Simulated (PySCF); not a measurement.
Gas-phase reaction: 2 GaCl₂ + 4 NH ⇌ 2 GaCl₂NH₂ + N₂

Energies from PySCF, thermal terms from the rigid-rotor harmonic-oscillator model, ideal gas at 1 bar. † marks an energy on the PBE0/def2-TZVP geometry and frequencies; other levels use their own. MP2 freezes the core. 6-31G* has spherical d functions here. Open shells (unrestricted): GaCl₂ (multiplicity 2), NH (multiplicity 3); the rest are closed-shell singlets. B3LYP is the form with VWN-RPA correlation. Ga: all electrons, no relativistic terms. GaCl₂, GaCl₂NH₂: computed as isolated molecules; such fragments, hydroxides, amides, oligomers or adducts are transient or little studied in the gas. MP2 isn't extrapolated to the basis-set limit; its ΔH°(298 K) is -1828.2 kJ in def2-SVP and -1889.6 kJ in def2-TZVPP. The harmonic model lacks anharmonicity and excited electronic states, which grow with temperature; levels with a mode under 35 cm⁻¹ are left out. Soft modes under 120 cm⁻¹ make the harmonic entropy rough for GaCl₂, GaCl₂NH₂.

```json
[
 {"level": "B3LYP/def2-TZVP†", "ΔE electronic, kJ": "-1755", "ΔH°(298 K), kJ": "-1697", "ΔS°(298 K), J/K": "-441", "ΔG°(1200 K), kJ": "-1170"},
 {"level": "BLYP/def2-TZVP†", "ΔE electronic, kJ": "-1760", "ΔH°(298 K), kJ": "-1702", "ΔS°(298 K), J/K": "-441", "ΔG°(1200 K), kJ": "-1175"},
 {"level": "HF/6-31G*", "ΔE electronic, kJ": "-1096", "ΔH°(298 K), kJ": "-1034", "ΔS°(298 K), J/K": "-464", "ΔG°(1200 K), kJ": "-476"},
 {"level": "HF/def2-TZVP†", "ΔE electronic, kJ": "-1140", "ΔH°(298 K), kJ": "-1082", "ΔS°(298 K), J/K": "-441", "ΔG°(1200 K), kJ": "-555"},
 {"level": "M06-2X/def2-TZVP†", "ΔE electronic, kJ": "-1847", "ΔH°(298 K), kJ": "-1790", "ΔS°(298 K), J/K": "-441", "ΔG°(1200 K), kJ": "-1262"},
 {"level": "MP2/def2-SVP†", "ΔE electronic, kJ": "-1886", "ΔH°(298 K), kJ": "-1828", "ΔS°(298 K), J/K": "-441", "ΔG°(1200 K), kJ": "-1301"},
 {"level": "MP2/def2-TZVPP†", "ΔE electronic, kJ": "-1947", "ΔH°(298 K), kJ": "-1890", "ΔS°(298 K), J/K": "-441", "ΔG°(1200 K), kJ": "-1362"},
 {"level": "PBE/def2-TZVP†", "ΔE electronic, kJ": "-1838", "ΔH°(298 K), kJ": "-1780", "ΔS°(298 K), J/K": "-441", "ΔG°(1200 K), kJ": "-1253"},
 {"level": "LDA/def2-TZVP†", "ΔE electronic, kJ": "-2145", "ΔH°(298 K), kJ": "-2087", "ΔS°(298 K), J/K": "-441", "ΔG°(1200 K), kJ": "-1560"},
 {"level": "ωB97X-V/def2-TZVP†", "ΔE electronic, kJ": "-1866", "ΔH°(298 K), kJ": "-1808", "ΔS°(298 K), J/K": "-441", "ΔG°(1200 K), kJ": "-1281"}
]
```
ΔH° is lowest at LDA/def2-TZVP† and highest at HF/6-31G*. No reference value is set beside these.
